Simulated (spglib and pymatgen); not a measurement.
Simulated powder pattern, Co Kα, λ = 1.79026 Å (kinematic, ideal powder, no thermal factors, no anomalous dispersion; the 14 strongest lines at most, above 1 %, up to 2θ = 90°):

```json
[
 {"2θ (°)": "13.47", "I/Imax (%)": "87"},
 {"2θ (°)": "29.74", "I/Imax (%)": "48"},
 {"2θ (°)": "32.04", "I/Imax (%)": "70"},
 {"2θ (°)": "35.58", "I/Imax (%)": "31"},
 {"2θ (°)": "40.08", "I/Imax (%)": "100"},
 {"2θ (°)": "45.31", "I/Imax (%)": "15"},
 {"2θ (°)": "51.12", "I/Imax (%)": "19"},
 {"2θ (°)": "51.29", "I/Imax (%)": "47"},
 {"2θ (°)": "53.28", "I/Imax (%)": "17"},
 {"2θ (°)": "55.95", "I/Imax (%)": "12"},
 {"2θ (°)": "61.76", "I/Imax (%)": "11"},
 {"2θ (°)": "67.01", "I/Imax (%)": "22"},
 {"2θ (°)": "79.32", "I/Imax (%)": "27"},
 {"2θ (°)": "89.08", "I/Imax (%)": "23"}
]
```

Problem. Pick the candidate that matches the pattern.
(A) LaCl3, P6₃/m (No. 176), a = b = 7.5440 Å, c = 4.3717 Å, α = β = 90.00°, γ = 120.00°
(B) LaBr2, P6₃/mmc (No. 194), a = b = 4.1369 Å, c = 15.2666 Å, α = β = 90.00°, γ = 120.00°
(C) LaI3, Cmcm (No. 63), a = 4.4552 Å, b = 14.6294 Å, c = 10.1612 Å, α = β = γ = 90.00°
(D) RbBr, Fm-3m (No. 225), a = b = c = 6.9119 Å, α = β = γ = 90.00°

Solution. B, LaBr2, P6₃/mmc (No. 194), a = b = 4.1369 Å, c = 15.2666 Å, α = β = 90.00°, γ = 120.00°

Other candidates: LaI3, DFT-relaxed, Materials Project mp-27979; RbBr, DFT-relaxed, Materials Project mp-22867; LaCl3, DFT-relaxed, Materials Project mp-22896.

The structure is the DFT-relaxed one (GGA, GGA+U or r2SCAN) of Materials Project entry mp-28572. Analysis: spglib and pymatgen, 0.01 Å.
